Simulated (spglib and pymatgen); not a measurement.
An unreduced description of a crystal follows.

```yaml
crystal:
  lattice:
    - [8.71372, 0.00000, -15.72080]
    - [8.71372, 4.32145, 0.00000]
    - [8.71372, 4.32145, 15.72080]
  atoms:
    - { symbol: Cl, position: [0.05679, 0.95785, 0.09992] }
    - { symbol: Cl, position: [0.37807, 0.48437, 0.07340] }
    - { symbol: Cl, position: [0.55679, 0.30565, 0.75212] }
    - { symbol: Cl, position: [0.87807, 0.13657, 0.42120] }
    - { symbol: O, position: [0.79510, 0.83180, 0.22597] }
    - { symbol: O, position: [0.29510, 0.95508, 0.10269] }
    - { symbol: O, position: [0.63976, 0.61042, 0.94735] }
    - { symbol: O, position: [0.13976, 0.48714, 0.07063] }
    - { symbol: Rb, position: [0.94346, 0.84072, 0.21705] }
    - { symbol: Rb, position: [0.66690, 0.81167, 0.24610] }
    - { symbol: Rb, position: [0.29846, 0.38822, 0.66955] }
    - { symbol: Rb, position: [0.13640, 0.05400, 0.50377] }
    - { symbol: Rb, position: [0.99140, 0.79278, 0.76499] }
    - { symbol: Rb, position: [0.44346, 0.64944, 0.40833] }
    - { symbol: Rb, position: [0.26796, 0.21061, 0.34716] }
    - { symbol: Rb, position: [0.49140, 0.60150, 0.95627] }
    - { symbol: Rb, position: [0.76796, 0.63055, 0.92722] }
    - { symbol: Rb, position: [0.79846, 0.39194, 0.66583] }
    - { symbol: Rb, position: [0.16690, 0.23161, 0.82616] }
    - { symbol: Rb, position: [0.63640, 0.05028, 0.50749] }
```

Question: What is the symmetry of this crystal? Give space group, standard cell and sites.

Answer: Orthorhombic, point group mmm, Pearson symbol oP20; the primitive cell holds 20 atoms. Sites, in one of the equivalent choices of origin:

Space group Pnma (No. 62); a = 8.714 Å, b = 4.321 Å, c = 15.721 Å, α = 90.00°, β = 90.00°, γ = 90.00°

| atom | site | symmetry | x | y | z |
|---|---|---|---|---|---|
| Rb | 4c | .m. | 0.0240 | 0.2500 | 0.5956 |
| Rb | 4c | .m. | 0.1690 | 0.2500 | 0.0019 |
| Rb | 4c | .m. | 0.3005 | 0.2500 | 0.2900 |
| Cl | 4c | .m. | 0.0894 | 0.7500 | 0.1739 |
| O | 4c | .m. | 0.1723 | 0.2500 | 0.4384 |

Structure: Materials Project mp-755428, relaxed with DFT. Worked out with spglib and pymatgen to 0.01 Å.
